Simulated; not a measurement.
Worked example: self-consistent single point of Al3Sc (P4mm, 4 atoms in the cell) in the unnamed code.

Computed with PBE, harder PAW files (source: dft) (plane waves; the unnamed code).

The change in words: lattice scaled by 0.98; basis.ecutwfc: 420 eV → 1800 eV; hamiltonian.pseudopotentials: {kind: paw} (the program's default PAW files) → {kind: paw, source: dft}. Reference geometry:
```
CELL_PARAMETERS angstrom
      4.08770     0.00000     0.00000
      0.00000     4.08770     0.00000
      0.00000     0.00000     4.08770
ATOMIC_POSITIONS crystal
  Sc 0.00000 0.00000 0.01223
  Al 0.00000 0.50000 0.50000
  Al 0.50000 0.00000 0.50000
  Al 0.50000 0.50000 0.00000
```

Reference input (self-consistent single point, DFT, PBE, plane waves, PAW files): basis.ecutwfc = 420 eV; kpoints.mp_grid.grid = 8 8 8; hamiltonian.xc = pbe; hamiltonian.pseudopotentials = {kind: paw} (the program's default PAW files); scf.occupations.method = fermi_dirac; scf.occupations.width = 0.1 eV. This run's input differs from it in these lines:

Input for the unnamed code:
```diff
@@ -3,5 +3,5 @@
   lattice:
-    - [4.087700, 0.000000, 0.000000]
-    - [0.000000, 4.087700, 0.000000]
-    - [0.000000, 0.000000, 4.087700]
+    - [4.005946, 0.000000, 0.000000]
+    - [0.000000, 4.005946, 0.000000]
+    - [0.000000, 0.000000, 4.005946]
   atoms:
@@ -12,3 +12,3 @@
 basis:
-  ecutwfc: 420.0
+  ecutwfc: 1800.0
 kpoints:
@@ -19,4 +19,4 @@
   pseudopotentials:
-    paw: { folder: ./paw }
     kind: paw
+    source: dft
 scf:
```

Output (repeated stretches shortened):

```
SCF iter   1: F=—  HF=-9431.170282 eV  |F-HF|=—  |Δ(HF+E_count)|=         —  Δρ=3.42e-2  dr2=1.61e0  ethr=3.10e-3  ⟨swp⟩=6.7  Hψ=9267  notcnv=0
all-band conjugate gradients solve this SCF's bands
preconditioner: auto → Kerker (q_TF=auto, 2.561 Å⁻¹)
SCF iter   2: F=—  HF=-9430.893668 eV  |F-HF|=—  |Δ(HF+E_count)|=   2.77e-1  Δρ=1.95e-2  dr2=4.13e-1  ethr=3.10e-3  ⟨swp⟩=2.2  Hψ=2973  notcnv=0
SCF iter   3: F=—  HF=-9430.773430 eV  |F-HF|=—  |Δ(HF+E_count)|=   1.20e-1  Δρ=7.08e-3  dr2=5.71e-2  ethr=9.39e-4  ⟨swp⟩=2.1  Hψ=2778  notcnv=0
SCF iter   4: F=—  HF=-9430.754196 eV  |F-HF|=—  |Δ(HF+E_count)|=   1.92e-2  Δρ=1.40e-3  dr2=7.43e-4  ethr=1.30e-4  ⟨swp⟩=2.0  Hψ=2783  notcnv=0
SCF iter   5: F=—  HF=-9430.754210 eV  |F-HF|=—  |Δ(HF+E_count)|=   1.38e-5  Δρ=1.98e-4  dr2=2.71e-5  ethr=1.69e-6  ⟨swp⟩=2.0  Hψ=2751  notcnv=0
SCF iter   6: F=—  HF=-9430.754142 eV  |F-HF|=—  |Δ(HF+E_count)|=   6.78e-5  Δρ=3.60e-5  dr2=8.81e-7  ethr=6.16e-8  ⟨swp⟩=2.0  Hψ=2494  notcnv=0
SCF iter   7: F=-9430.754142 eV  HF=-9430.754142 eV  |F-HF|=3.47e-8  |Δ(HF+E_count)|=   1.18e-7  Δρ=1.00e-5  dr2=4.58e-8  ethr=2.27e-10  ⟨swp⟩=8.6  Hψ=10749  notcnv=0
SCF 1 converged in 7 iterations: F = -9430.754142 eV  dr2 = 4.58e-8
Free energy (F): -9430.754142 eV
Internal energy: -9430.712998 eV  (E = F + TS)
E sigma→0 (E₀):  -9430.733570 eV
Entropy (-TS):   -0.041144 eV (-10.286 meV/atom)
Fermi energy:    11.504423 eV
--- Forces (eV/Å), atoms counted from 1 ---
  atom   1  Sc     0.00000000     0.00000000    -0.56351147
  atom   2  Al     0.00000000     0.00000000     0.25516017
  atom   3  Al    -0.00000000     0.00000000     0.25516017
  atom   4  Al     0.00000000     0.00000000     0.05317328
--- Stress (GPa, compression-positive) ---
        7.521872       0.000000      -0.000000
        0.000000       7.521872       0.000000
       -0.000000       0.000000       7.528870
  P = ⅓ Tr σ = 7.5242 GPa (75.242 kbar)
  The stress holds the Pulay correction. Without it, at fixed plane waves, as pw.x and ABINIT print it: P = 7.5209 GPa
```

The run converged in 7 iterations. Against the reference run the pressure goes from 1.31 to 7.52 GPa and the largest force goes from 0.485 to 0.564 eV/Å.

The starting cell has typed, rounded lattice constants, without a prior relaxation at this level. Its lattice was rescaled by up to half a per cent. One atom was moved a little off its site on purpose. For this run, on top of that: lattice scaled by 0.98. The unnamed code's pressure includes its estimate of the finite-basis (Pulay) stress.

Cost on one core of a shared machine: roughly 30 s.
